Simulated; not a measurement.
Habitual settings against a tight run: CsSrF3 (P1, 5 atoms in the cell)

Self-consistent single point.

```yaml
crystal:
  lattice:
    - [4.76325, 0.00000, 0.00000]
    - [0.00000, 4.76325, 0.00000]
    - [0.00000, 0.00000, 4.76325]
  atoms:
    - { symbol: Cs, position: [0.98875, 0.99996, 0.01341] }
    - { symbol: Sr, position: [0.50719, 0.49235, 0.49557] }
    - { symbol: F, position: [0.00294, 0.51829, 0.48136] }
    - { symbol: F, position: [0.49664, 0.99295, 0.50656] }
    - { symbol: F, position: [0.50449, 0.49645, 0.00310] }
```

Method of the run: PBEsol, default PAW files made with PBE (plane waves).

Base settings: basis.ecutwfc = 420 eV; kpoints.mp_grid.grid = 6 6 6; hamiltonian.xc = pbesol; hamiltonian.pseudopotentials = {kind: paw} (the program's default PAW files); scf.occupations.method = gaussian; scf.occupations.width = 0.01 eV.

Tight run (finer mesh or higher cutoff; not a proven limit): basis.ecutwfc: 420 eV → 590 eV; kpoints.mp_grid.grid: 6 6 6 → 9 9 9; scf.convergence.dr2_threshold: default (1e-07 eV) → 1e-09 eV. It gave top of the valence band (on the code's own zero) 2.05 eV; gap on the k-point mesh 6.24 eV; pressure -0.67 GPa; largest force (vector length) 0.348 eV/Å.

Quick runs, as changes from the base:
- A: the base itself
- B: basis.ecutwfc: 420 eV → 210 eV; kpoints.mp_grid.grid: 6 6 6 → 4 4 4; scf.occupations.method: gaussian → cold; scf.occupations.width: 0.01 eV → 0.136 eV
- C: basis.ecutwfc: 420 eV → 250 eV; kpoints.mp_grid.grid: 6 6 6 → 3 3 3
- D: basis.ecutwfc: 420 eV → 295 eV; kpoints.mp_grid.grid: 6 6 6 → 8 8 8
- E: basis.ecutwfc: 420 eV → 250 eV; scf.occupations.method: gaussian → methfessel_paxton; scf.occupations.width: 0.01 eV → 0.272 eV
- F: basis.ecutwfc: 420 eV → 210 eV; kpoints.mp_grid.grid: 6 6 6 → 8 8 8; scf.occupations.method: gaussian → methfessel_paxton; scf.occupations.width: 0.01 eV → 0.2 eV; kpoints.mp_grid.shift: default → 0.5 0.5 0.5
- G: kpoints.mp_grid.grid: 6 6 6 → 4 4 4; hamiltonian.xc: pbesol → b3lyp [B3LYP]
- H: kpoints.mp_grid.grid: 6 6 6 → 2 2 2; hamiltonian.xc: pbesol → hse06 [HSE06]

Dashes: time of A, B, C, E, under 30 s; energy of G, H, another energy zero; count of G, H, another kind of functional, whose work the count does not hold.

Gaps are read on each run's own mesh, which may miss the band edges.

† marks runs with another functional, U, potentials or spin treatment: their distance from the tight run is not a convergence error alone.

The count of work is k-points × plane waves × bands × iterations; it is no time. Core times come from one kind of shared machine and are given to one figure; runs under 30 s give none.

Pressures in the table are the program's without its Pulay estimate, at a fixed set of plane waves; the tight run's value above holds the estimate.

The starting cell comes from a database of computed structures (which also holds hypothetical and non-ambient phases and stackings), without a prior relaxation at this level. Its atoms were displaced at random from the sites of space group no. 221.

| run | energy less tight (meV/atom) | pressure less tight (GPa) | largest miss in a force vector (eV/Å) | gap on the mesh less tight (eV) | count of work / tight | core time / tight (rough) |
|---|---|---|---|---|---|---|
| A | 3.2 | -0.35 | 0.001 | 0.000 | 0.16 | – |
| B | 5065.5 | -134.00 | 0.220 | -0.194 | 0.024 | – |
| C | 1766.2 | -60.46 | 0.042 | 0.019 | 0.011 | – |
| D | 463.3 | -21.09 | 0.016 | 0.018 | 0.26 | 0.3 |
| E | 1753.4 | -60.18 | 0.046 | 0.017 | 0.085 | – |
| F | 5064.7 | -133.99 | 0.213 | -0.049 | 0.17 | 0.2 |
| G† | – | 2.18 | 0.059 | 2.413 | – | 2 |
| H† | – | 1.50 | 0.037 | 2.146 | – | 0.3 |

Among the runs at the tight run's level, the energy misses run from 3.2 to 5065.5 meV/atom.

Keys are those of the program.
